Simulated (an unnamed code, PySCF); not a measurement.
Zr(OH)4 (H₄O₄Zr), SMILES [OH][Zr]([OH])([OH])[OH], multiplicity 1.

Geometry optimised at PBE0-D3(BJ)/def2-SVP. The multiplicity is an assumed one; no other spin state was optimised. The isomer is the one that the SMILES or the coordinates give; other isomers of the formula were not compared. The def2 effective core potentials stand for the cores of Zr; spin–orbit coupling is left out. One conformer was computed; it need not be the lowest.

Vertical ionisation energy (IE) and electron affinity (EA) in eV. Rows of orbital energies are one-electron estimates. Where ΔSCF, EOM or ADC give a negative EA the extra electron is unbound and the value depends on the basis.

```
level                                                                    IE     EA
--------------------------------------------------------------------  -----  -----
−ε(HOMO), −ε(LUMO), CAM-B3LYP/def2-TZVP (PySCF)                           ?      ?
−ε(HOMO), −ε(LUMO), PBE/def2-TZVP (PySCF)                              6.79   0.61
ΔSCF, PBE0/def2-TZVPD (unnamed code), final states of multiplicity 2 and 2  10.50  -0.65
ΔSCF, PBE/def2-TZVPD (unnamed code), final states of multiplicity 2 and 2    9.80  -0.49
```

### Question
What belongs in the gaps? (Estimate from the structure and the level; the computed values follow.)

### Answer

- −ε(HOMO), −ε(LUMO), CAM-B3LYP/def2-TZVP (PySCF), IE: 9.96
- −ε(HOMO), −ε(LUMO), CAM-B3LYP/def2-TZVP (PySCF), EA: -0.61

### Question
What vertical singlet–triplet gap does ΔSCF give with PBE0/def2-TZVPD (unnamed code) and with PBE/def2-TZVPD (unnamed code)? (The exact figures need the calculation; the answer reports its results.)

### Answer
7.13 and 6.29 eV (triplet above singlet where positive).
